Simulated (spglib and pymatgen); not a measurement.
# TmFeB4 in Pbam

Space group Pbam (No. 55); a = 5.8337 Å, b = 11.2814 Å, c = 3.3311 Å, α = 90.00°, β = 90.00°, γ = 90.00°

```tsv
atom	site	symmetry	x	y	z
Tm	4h	..m	0.3731	0.1503	0.5000
Fe	4h	..m	0.3664	0.4112	0.5000
B	4g	..m	0.1118	0.0463	0.0000
B	4g	..m	0.1385	0.4684	0.0000
B	4g	..m	0.0243	0.1907	0.0000
B	4g	..m	0.2167	0.3160	0.0000
```

Problem. List all atoms of the conventional cell.

Solution. 24 atoms, in fractional coordinates:

| atom | x | y | z |
|---|---|---|---|
| Tm | 0.1269 | 0.6503 | 0.5000 |
| Tm | 0.3731 | 0.1503 | 0.5000 |
| Tm | 0.6269 | 0.8497 | 0.5000 |
| Tm | 0.8731 | 0.3497 | 0.5000 |
| Fe | 0.1336 | 0.9112 | 0.5000 |
| Fe | 0.3664 | 0.4112 | 0.5000 |
| Fe | 0.6336 | 0.5888 | 0.5000 |
| Fe | 0.8664 | 0.0888 | 0.5000 |
| B | 0.1118 | 0.0463 | 0.0000 |
| B | 0.3882 | 0.5463 | 0.0000 |
| B | 0.6118 | 0.4537 | 0.0000 |
| B | 0.8882 | 0.9537 | 0.0000 |
| B | 0.1385 | 0.4684 | 0.0000 |
| B | 0.3615 | 0.9684 | 0.0000 |
| B | 0.6385 | 0.0316 | 0.0000 |
| B | 0.8615 | 0.5316 | 0.0000 |
| B | 0.0243 | 0.1907 | 0.0000 |
| B | 0.4757 | 0.6907 | 0.0000 |
| B | 0.5243 | 0.3093 | 0.0000 |
| B | 0.9757 | 0.8093 | 0.0000 |
| B | 0.2167 | 0.3160 | 0.0000 |
| B | 0.2833 | 0.8160 | 0.0000 |
| B | 0.7167 | 0.1840 | 0.0000 |
| B | 0.7833 | 0.6840 | 0.0000 |

The structure is the DFT-relaxed one (GGA, GGA+U or r2SCAN) of Materials Project entry mp-1207990. Worked out with spglib and pymatgen to 0.01 Å.
